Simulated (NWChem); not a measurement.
System: C₂H₄O₃Si; SMILES O=C1C[Si@H](O)O1

```xyz
10

O     -0.2566    -2.4548     0.2762
C     -0.0666    -1.3014     0.0604
C      1.2156    -0.4576     0.1031
Si     0.0669     0.9234    -0.4345
O     -0.2857     2.1881     0.5532
O     -1.0302    -0.4019    -0.3111
H      1.6582    -0.4220     1.1099
H      1.9799    -0.8270    -0.5965
H      0.1494     1.4907    -1.7938
H     -0.4485     2.0253     1.4873
```
Atoms are numbered in this order, from 1.

Program: NWChem. Pople sets run with spherical d functions. Geometry: optimised at PBE0/def2-SVP. Level: M06-2X/6-31G* with SMD (1 M gas to 1 M solution), gas-phase geometry. Reactions with the solvent are ignored.

Q: Estimate the computed values for solvent benzene. Quantities: solvation free energy (kcal/mol); cavity-dispersion-structure term (kcal/mol); dipole in solution (D).

A: 
| Quantity | Value |
|---|---|
| solvation free energy (kcal/mol) | -6.5 |
| cavity-dispersion-structure term (kcal/mol) | -2.3 |
| dipole in solution (D) | 4.04 |
